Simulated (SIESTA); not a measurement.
Band structure of LaP2Ru2 (P1, 5 atoms in the cell).

```
CELL_PARAMETERS angstrom
     -2.01272     2.01272     5.47562
      2.01272    -2.01272     5.47562
      2.01272     2.01272    -5.47562
ATOMIC_POSITIONS crystal
  La 0.99321 0.00445 0.01800
  P  0.64840 0.64860 0.99194
  P  0.35913 0.35670 0.00178
  Ru 0.74531 0.24345 0.49516
  Ru 0.25395 0.74680 0.49312
```

Computed with GGA PBEsol, numerical atomic orbitals TZP, PseudoDojo PBEsol standard norm-conserving potentials (rewritten from UPF to PSML) (SIESTA).

Settings: XC.functional = GGA; XC.authors = PBEsol; potentials = PseudoDojo PBEsol standard; PAO.BasisSize = TZP; PAO.EnergyShift = 0.01 Ry; MeshCutoff = 400 Ry; kgrid.MonkhorstPack = 4 4 6; OccupationFunction = FD; ElectronicTemperature = 0.05 eV; MaxSCFIterations = 150; SCF.Mixer.Method = Broyden; SCF.Mixer.Weight = 0.25; SCF.Mixer.History = 6; SCF.DM.Tolerance = 1.0E-05.

The starting cell comes from a database of computed structures (which also holds hypothetical and non-ambient phases and stackings), without a prior relaxation at this level. Its atoms were displaced at random from the sites of space group no. 139. Spin polarisation is off; with an odd number of electrons in the cell that forces a metal, and a magnetic state may lie lower. Values carry the incompleteness of an atom-centred basis.

Levels in eV from the Fermi level, bands 24 to 29:
```tsv
point	24	25	26	27	28	29
Γ	-0.98	-0.86	-0.75	-0.55	0.95	2.78
X	-1.84	-1.34	-1.19	-0.77	-0.65	1.23
Y	-2.01	-1.28	-1.00	-0.76	-0.57	1.24
S	-2.36	-2.14	-0.38	0.46	0.75	1.67
Z	-0.78	0.00	0.02	0.95	1.08	1.28
S1	-2.36	-2.14	-0.38	0.46	0.75	1.67
N	-2.49	-1.68	-1.47	0.41	0.85	1.93
P	-1.36	-1.29	-1.22	-1.16	-0.71	1.24
Y1	-2.00	-1.28	-1.00	-0.75	-0.58	1.24
```

Bands cross the Fermi level along this path, so the cell is metallic at this level.

Higher empty bands are left out: an atom-centred basis made for the valence describes them poorly.
